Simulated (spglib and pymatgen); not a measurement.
Space group P4bm (No. 100); a = b = 8.3511 Å, c = 5.0238 Å, α = β = γ = 90.00°

```csv
atom,site,symmetry,x,y,z
Na,4c,..m,0.1759,0.3241,0.5107
V,2a,4..,0.0000,0.0000,0.9583
P,4c,..m,0.3709,0.1291,0.9745
O,2b,2.mm,0.0000,0.5000,0.8554
O,8d,1,0.2140,0.0767,0.8382
O,2a,4..,0.0000,0.0000,0.2833
O,4c,..m,0.3710,0.1290,0.2734
```

Question: Expand the sites to the full conventional cell.

Answer: 26 atoms, in fractional coordinates:

| atom | x | y | z |
|---|---|---|---|
| Na | 0.1759 | 0.3241 | 0.5107 |
| Na | 0.3241 | 0.8241 | 0.5107 |
| Na | 0.6759 | 0.1759 | 0.5107 |
| Na | 0.8241 | 0.6759 | 0.5107 |
| V | 0.0000 | 0.0000 | 0.9583 |
| V | 0.5000 | 0.5000 | 0.9583 |
| P | 0.1291 | 0.6291 | 0.9745 |
| P | 0.3709 | 0.1291 | 0.9745 |
| P | 0.6291 | 0.8709 | 0.9745 |
| P | 0.8709 | 0.3709 | 0.9745 |
| O | 0.0000 | 0.5000 | 0.8554 |
| O | 0.5000 | 0.0000 | 0.8554 |
| O | 0.0767 | 0.7860 | 0.8382 |
| O | 0.2140 | 0.0767 | 0.8382 |
| O | 0.2860 | 0.5767 | 0.8382 |
| O | 0.4233 | 0.2860 | 0.8382 |
| O | 0.5767 | 0.7140 | 0.8382 |
| O | 0.7140 | 0.4233 | 0.8382 |
| O | 0.7860 | 0.9233 | 0.8382 |
| O | 0.9233 | 0.2140 | 0.8382 |
| O | 0.0000 | 0.0000 | 0.2833 |
| O | 0.5000 | 0.5000 | 0.2833 |
| O | 0.1290 | 0.6290 | 0.2734 |
| O | 0.3710 | 0.1290 | 0.2734 |
| O | 0.6290 | 0.8710 | 0.2734 |
| O | 0.8710 | 0.3710 | 0.2734 |

The structure is the DFT-relaxed one (GGA, GGA+U or r2SCAN) of Materials Project entry mp-19329. Worked out with spglib and pymatgen to 0.01 Å.
